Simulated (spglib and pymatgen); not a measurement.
A powder of LaPt2 is cubic.

Simulated powder pattern, Co Kα, λ = 1.79026 Å (kinematic, ideal powder, no thermal factors, no anomalous dispersion; the 18 strongest lines at most, above 1 %, up to 2θ = 90°):

```tsv
2θ (°)	I/Imax (%)
22.86	21
37.76	17
44.60	100
46.70	54
54.47	11
59.83	5.5
68.18	6.1
72.95	33
80.66	32
85.20	4.5
```

### Question
Assign Miller indices and find the cell.

### Answer
With 1/d² = (h² + k² + l²)/a², the values of sin²θ stand in the ratios 3 : 8 : 11 : 12 : 16 : 19 : 24 : 27 : 32 : 35. Centring F, a = b = c = 7.8240 Å, α = β = γ = 90.00°. Lines: 22.86° (111), 37.76° (220), 44.60° (311), 46.70° (222), 54.47° (400), 59.83° (331), 68.18° (422), 72.95° (511)+(333), 80.66° (440), 85.20° (531). The structure behind the pattern has space group Fd-3m, origin choice 1 (No. 227); the lines alone need not fix it.

Structure: Materials Project mp-912, relaxed with DFT. Worked out with spglib and pymatgen to 0.01 Å.
